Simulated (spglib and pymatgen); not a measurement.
Space group C2/c (No. 15); a = 11.315 Å, b = 11.665 Å, c = 8.345 Å, α = γ = 90.00°, β = 114.49°

```json
[
 {"atom": "K", "site": "8f", "symmetry": "1", "x": "0.1481", "y": "0.1038", "z": "0.5016"},
 {"atom": "K", "site": "4b", "symmetry": "-1", "x": "0.0000", "y": "0.5000", "z": "0.0000"},
 {"atom": "W", "site": "8f", "symmetry": "1", "x": "0.2257", "y": "0.2050", "z": "0.1361"},
 {"atom": "O", "site": "8f", "symmetry": "1", "x": "0.3598", "y": "0.3009", "z": "0.1187"},
 {"atom": "O", "site": "8f", "symmetry": "1", "x": "0.1360", "y": "0.3098", "z": "0.1829"},
 {"atom": "F", "site": "8f", "symmetry": "1", "x": "0.3292", "y": "0.1767", "z": "0.3931"},
 {"atom": "F", "site": "8f", "symmetry": "1", "x": "0.1096", "y": "0.0808", "z": "0.1583"},
 {"atom": "F", "site": "8f", "symmetry": "1", "x": "0.3277", "y": "0.0625", "z": "0.1292"}
]
```

**Question.** Which reflections appear in the electron diffraction pattern down [101]?

**Answer.** one of each Friedel pair, out to 0.45 1/Å (kinematic intensities, thin crystal, no double diffraction; above 0.5 % of the strongest):

```tsv
hkl	g (1/Å)	d (Å)	I (%)
1 1 -1	0.153	6.521	34
1 -1 -1	0.153	6.521	34
020	0.171	5.832	100
2 0 -2	0.254	3.932	90
1 3 -1	0.287	3.485	88
1 -3 -1	0.287	3.485	88
2 2 -2	0.307	3.260	8.8
2 -2 -2	0.307	3.260	8.8
040	0.343	2.916	5.7
3 1 -3	0.391	2.558	6.4
3 -1 -3	0.391	2.558	6.4
2 4 -2	0.427	2.342	14
2 -4 -2	0.427	2.342	14
1 5 -1	0.447	2.237	12
1 -5 -1	0.447	2.237	12
```

Structure: Materials Project mp-1224236, relaxed with DFT. (spglib and pymatgen; tolerance 0.01 Å.)
